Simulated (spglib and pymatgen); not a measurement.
Space group P-31c (No. 163); a = 5.331 Å, b = 5.331 Å, c = 14.726 Å, α = 90.00°, β = 90.00°, γ = 120.00°

| atom | site | symmetry | x | y | z |
|---|---|---|---|---|---|
| Tl | 4f | 3.. | 0.3333 | 0.6667 | 0.0708 |
| Sb | 2d | 3.2 | 0.6667 | 0.3333 | 0.2500 |
| Sb | 2a | 3.2 | 0.0000 | 0.0000 | 0.2500 |
| O | 12i | 1 | 0.3333 | 0.0474 | 0.1748 |

List all atoms of the conventional cell.

20 atoms, in fractional coordinates:

| atom | x | y | z |
|---|---|---|---|
| Tl | 0.3333 | 0.6667 | 0.0708 |
| Tl | 0.3333 | 0.6667 | 0.4292 |
| Tl | 0.6667 | 0.3333 | 0.5708 |
| Tl | 0.6667 | 0.3333 | 0.9292 |
| Sb | 0.3333 | 0.6667 | 0.7500 |
| Sb | 0.6667 | 0.3333 | 0.2500 |
| Sb | 0.0000 | 0.0000 | 0.2500 |
| Sb | 0.0000 | 0.0000 | 0.7500 |
| O | 0.0474 | 0.3333 | 0.6748 |
| O | 0.0474 | 0.7141 | 0.8252 |
| O | 0.2859 | 0.3333 | 0.8252 |
| O | 0.2859 | 0.9526 | 0.6748 |
| O | 0.3333 | 0.0474 | 0.1748 |
| O | 0.3333 | 0.2859 | 0.3252 |
| O | 0.6667 | 0.7141 | 0.6748 |
| O | 0.6667 | 0.9526 | 0.8252 |
| O | 0.7141 | 0.0474 | 0.3252 |
| O | 0.7141 | 0.6667 | 0.1748 |
| O | 0.9526 | 0.2859 | 0.1748 |
| O | 0.9526 | 0.6667 | 0.3252 |

Coordinates from mp-557787 of the Materials Project (computed, not measured). By spglib and pymatgen, symprec 0.01 Å.
